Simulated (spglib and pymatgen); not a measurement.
Simulated powder pattern, Fe Kα, λ = 1.93735 Å (kinematic, ideal powder, no thermal factors, no anomalous dispersion; the 14 strongest lines at most, above 1 %, up to 2θ = 90°):

```
2θ (°)  I/Imax (%)
------  ----------
17.72           57
23.96           33
26.43           30
30.80           28
32.79           24
33.42           11
34.28           24
36.97          100
39.52           24
42.67           23
46.43           23
50.73           10
53.90           19
76.06           14
```

**Question.** Pick the candidate that matches the pattern.
A) Fe4Ni3(PO4)6, P-1 (No. 2), a = 6.3802 Å, b = 8.0047 Å, c = 9.3278 Å, α = 104.49°, β = 108.50°, γ = 101.23°
B) CaNi(PO3)4, C2/c (No. 15), a = 12.0793 Å, b = 8.7010 Å, c = 9.7337 Å, α = γ = 90.00°, β = 118.15°
C) TlNi4(PO4)3, Cmc2₁ (No. 36), a = 6.3231 Å, b = 16.3235 Å, c = 9.7683 Å, α = β = γ = 90.00°
D) CaTi4(PO4)6, R-3, hexagonal axes (No. 148), a = b = 8.5618 Å, c = 22.1009 Å, α = β = 90.00°, γ = 120.00°

**Answer.** B, CaNi(PO3)4, C2/c (No. 15), a = 12.0793 Å, b = 8.7010 Å, c = 9.7337 Å, α = γ = 90.00°, β = 118.15°

Other candidates: CaTi4(PO4)6, DFT-relaxed, Materials Project mp-16831; TlNi4(PO4)3, DFT-relaxed, Materials Project mp-705059; Fe4Ni3(PO4)6, DFT-relaxed, Materials Project mp-17258.

Structure: Materials Project mp-1045813, relaxed with DFT. By spglib and pymatgen, symprec 0.01 Å.
